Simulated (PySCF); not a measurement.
Gas-phase reaction: Sn(CH₃)₄ + C₄H₆ (butadiene) + 2 C₂HF → SnF₂ + 4 C₃H₅ (allyl)

Method: PySCF energies (xtb for GFN2) plus ideal-gas RRHO corrections (1 bar). S°(298 K) at PBE0/def2-TZVP differs from the NASA 1993 table for C₃H₅ (allyl) (-17 J/mol/K); whether the harmonic model or the table's entry is off was not settled. † marks an energy on the PBE0/def2-TZVP geometry and frequencies; other levels use their own. CCSD(T) freezes the core. Open shells (unrestricted): C₃H₅ (allyl) (multiplicity 2); the rest are closed-shell singlets. GFN2 has no spin-polarisation term. Sn: scalar-relativistic def2 core potential, no spin-orbit coupling. CCSD(T) isn't extrapolated to the basis-set limit. The harmonic model lacks anharmonicity and excited electronic states, which grow with temperature; levels with a mode under 35 cm⁻¹ are left out. Internal rotation in Sn(CH₃)₄, C₄H₆ (butadiene) is treated as a harmonic vibration of one conformer, which makes the entropy rough. Warning, spin contamination: C₃H₅ (allyl) (CCSD(T)/def2-SVP†).

ΔH° and ΔS° at 298 K: CCSD(T)/def2-SVP† -156 kJ, 167 J/K; GFN2-xTB -189 kJ, 154 J/K; r2SCAN/def2-TZVP† -274 kJ, 167 J/K; ωB97M-V/def2-TZVP† -160 kJ, 167 J/K; ωB97X-V/def2-TZVP† -177 kJ, 167 J/K.

With the heat capacities included, give log10 K (1 bar) at 500, 1000, 1400, 1600, 2500 K from CCSD(T)/def2-SVP†, GFN2-xTB, r2SCAN/def2-TZVP†, ωB97M-V/def2-TZVP†, ωB97X-V/def2-TZVP†.


```tsv
T (K)	CCSD(T)/def2-SVP†	GFN2-xTB	r2SCAN/def2-TZVP†	ωB97M-V/def2-TZVP†	ωB97X-V/def2-TZVP†
500	24.8	27.6	37.2	25.2	27.0
1000	16.1	17.2	22.3	16.3	17.2
1400	13.4	14.0	17.8	13.6	14.2
1600	12.5	13.0	16.4	12.7	13.3
2500	10.2	10.3	12.7	10.3	10.7
```
